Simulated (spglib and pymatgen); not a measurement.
## WCl4: a form to analyse

```cif
data_Cl16W4
_chemical_formula_sum 'W4 Cl16'
_space_group_name_H-M_alt 'C2/m'
_space_group_IT_number 12
_space_group_name_Hall '-C 2y'
_cell_length_a 12.18593
_cell_length_b 6.46698
_cell_length_c 8.28868
_cell_angle_alpha 90.000
_cell_angle_beta 130.821
_cell_angle_gamma 90.000
loop_
_atom_site_label
_atom_site_type_symbol
_atom_site_symmetry_multiplicity
_atom_site_Wyckoff_symbol
_atom_site_fract_x
_atom_site_fract_y
_atom_site_fract_z
_atom_site_occupancy
W1 W 4 g 0.00000 0.20355 0.00000 1
Cl1 Cl 4 i 0.17672 0.50000 0.15284 1
Cl2 Cl 4 i 0.21202 0.00000 0.18326 1
Cl3 Cl 8 j 0.02164 0.23831 0.29501 1
```

Problem. Which lines does a powder of this crystal give with neutron radiation (λ = 1.5401 Å)?

Solution. Simulated powder pattern, neutron, λ = 1.5401 Å (kinematic, ideal powder, no thermal factors, coherent scattering alone; the 30 strongest lines at most, above 1 %, up to 2θ = 90°):

| 2θ (°) | I/Imax (%) | hkl |
|---|---|---|
| 14.10 | 16 | (001) |
| 28.43 | 23 | (002) |
| 29.46 | 48 | (-4 0 2) |
| 30.63 | 22 | (201) |
| 33.51 | 33 | (-2 0 3) |
| 33.82 | 100 | (220) |
| 35.17 | 72 | (-2 2 2) |
| 39.03 | 17 | (400) |
| 42.22 | 26 | (-4 2 1) |
| 43.66 | 30 | (-4 0 4) |
| 51.05 | 17 | (-6 0 1) |
| 52.03 | 47 | (023) |
| 54.15 | 17 | (-6 2 2) |
| 56.89 | 23 | (040) |
| 56.94 | 49 | (-6 2 4) |
| 58.26 | 19 | (421) |
| 59.20 | 18 | (203) |
| 61.12 | 18 | (-8 0 4) |
| 63.51 | 20 | (-4 2 5) |
| 65.35 | 28 | (-4 4 2) |
| 66.00 | 15 | (241) |
| 67.66 | 16 | (-2 4 3) |
| 74.35 | 22 | (-4 4 4) |
| 79.73 | 15 | (-8 2 1) |
| 81.56 | 16 | (-6 0 7) |
| 86.65 | 17 | (243) |
| 88.32 | 18 | (-8 4 4) |
| 88.96 | 18 | (-8 2 7) |
| 89.13 | 14 | (-10 2 6) |
| 89.72 | 22 | (-2 4 5)+(-11 1 5) |

Coordinates from mp-980949 of the Materials Project (computed, not measured). By spglib and pymatgen, symprec 0.01 Å.
